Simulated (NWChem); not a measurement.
System meant: C$_{2}$H$_{4}$O$_{3}$Si; SMILES O=C1C[Si@H](O)O1

Input file for NWChem:

```
start job
memory heap 200 mb stack 900 mb global 1100 mb
geometry units angstroms noautoz
  O     -0.256597    -2.454824     0.276153
  C     -0.066625    -1.301421     0.060444
  C      1.215618    -0.457581     0.103130
  Si     0.066897     0.923406    -0.434490
  O     -0.285660     2.188067     0.553228
  O     -1.030239    -0.401895    -0.311062
  H      1.658151    -0.421963     1.109896
  H      1.979892    -0.826955    -0.596496
  H      0.149411     1.490737    -1.793850
  H     -0.448506     2.025327     1.487350
end
basis spherical
  O library def2-svp
  C library def2-svp
  Si library def2-svp
  H library def2-svp
end
dft
  odft
  mult 2
  xc pbe0
  iterations 150
  mulliken
end
task dft energy
```

End of the output:

```
 ==============================================================================
                                 internuclear angles
 ------------------------------------------------------------------------------
        center 1       |       center 2       |       center 3       |  degrees
 ------------------------------------------------------------------------------
    1 O                |   2 C                |   3 C                |   131.42
    1 O                |   2 C                |   6 O                |   125.04
    3 C                |   2 C                |   6 O                |   103.54
    2 C                |   3 C                |   4 Si               |    83.41
    2 C                |   3 C                |   7 H                |   112.28
    2 C                |   3 C                |   8 H                |   112.21
    4 Si               |   3 C                |   7 H                |   119.01
    4 Si               |   3 C                |   8 H                |   119.38
    7 H                |   3 C                |   8 H                |   108.26
    3 C                |   4 Si               |   5 O                |   121.74
    3 C                |   4 Si               |   6 O                |    78.65
    3 C                |   4 Si               |   9 H                |   120.87
    5 O                |   4 Si               |   6 O                |   114.33
    5 O                |   4 Si               |   9 H                |   105.66
    6 O                |   4 Si               |   9 H                |   113.39
    4 Si               |   5 O                |  10 H                |   119.33
    2 C                |   6 O                |   4 Si               |    94.39
 ------------------------------------------------------------------------------
                            number of included internuclear angles:         17
 ==============================================================================

 Summary of "ao basis" -> "" (spherical)
 ------------------------------------------------------------------------------
       Tag                 Description            Shells   Functions and Types
 ---------------- ------------------------------  ------  ---------------------
 O                          def2-svp                 6       14   3s2p1d
 C                          def2-svp                 6       14   3s2p1d
 Si                         def2-svp                 8       18   4s3p1d
 H                          def2-svp                 3        5   2s1p

                                 NWChem DFT Module
                                 -----------------

 Summary of "ao basis" -> "ao basis" (spherical)
 ------------------------------------------------------------------------------
       Tag                 Description            Shells   Functions and Types
 ---------------- ------------------------------  ------  ---------------------
 O                          def2-svp                 6       14   3s2p1d
 C                          def2-svp                 6       14   3s2p1d
 Si                         def2-svp                 8       18   4s3p1d
 H                          def2-svp                 3        5   2s1p

  number of electrons :                   54
  multiplicity        :                    2
 ------------------------------------------------------------------------
  no. of electrons and multiplicity not compatible                  54
 ------------------------------------------------------------------------
 ------------------------------------------------------------------------
  current input line :
    28: task dft energy
 ------------------------------------------------------------------------
 ------------------------------------------------------------------------
 There is an error in the input file
 ------------------------------------------------------------------------
 For more information see the NWChem manual at https://nwchemgit.github.io

0: no. of electrons and multiplicity not compatible:Received an Error in Communication
```

Q: What is wrong, and how is it mended?

A: The program refused the input. Cause: the multiplicity doesn't fit the number of electrons (an even count wants an odd multiplicity, and the reverse). This input runs:
```
start job
memory heap 200 mb stack 900 mb global 1100 mb
geometry units angstroms noautoz
  O     -0.256597    -2.454824     0.276153
  C     -0.066625    -1.301421     0.060444
  C      1.215618    -0.457581     0.103130
  Si     0.066897     0.923406    -0.434490
  O     -0.285660     2.188067     0.553228
  O     -1.030239    -0.401895    -0.311062
  H      1.658151    -0.421963     1.109896
  H      1.979892    -0.826955    -0.596496
  H      0.149411     1.490737    -1.793850
  H     -0.448506     2.025327     1.487350
end
basis spherical
  * library def2-svp
end
dft
  xc pbe0
  iterations 150
  mulliken
end
task dft energy
```
It converges to -593.09322 Ha (PBE0/def2-SVP).
